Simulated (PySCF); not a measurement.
Gas-phase reaction: AlClF2 → AlF2 + Cl

Method: PySCF energies (xtb for GFN2) plus ideal-gas RRHO corrections (1 bar). The comparison is the NASA 1993 polynomial table, which mixes measured and estimated data. After a fit of one offset per element over all species, the range-separated, M06-2X, PBE0/def2-QZVP and CCSD(T)/def2-TZVPP enthalpies, where run, lie to one side of the table for AlF2 (+60 kJ/mol): a fault of the table's entry, another state or a shared error of the levels is possible; this was not checked at source. † marks an energy on the PBE0/def2-TZVP geometry and frequencies; other levels use their own. Open shells (unrestricted): AlF2 (multiplicity 2), Cl (multiplicity 2); the rest are closed-shell singlets. GFN2 has no spin-polarisation term. Spin-orbit splitting is ignored; it lowers the true energy and changes the entropy of Cl. For this reaction the table lies outside the span of B3LYP, CCSD(T), M06-2X, MP2, PBE0, r2SCAN, ωB97M-V, ωB97X-V in their largest bases here; which side is off was not settled. The table's entry may be an old estimate for AlClF2, AlF2 (not checked at source).

GFN2-xTB gives ΔH°(298 K) = 468.1 kJ.

Task: What does ωB97M-V/def2-TZVP† give, and where does the table lie?

Result: ωB97M-V/def2-TZVP†: 497.7 kJ. Table: 425.9 kJ.
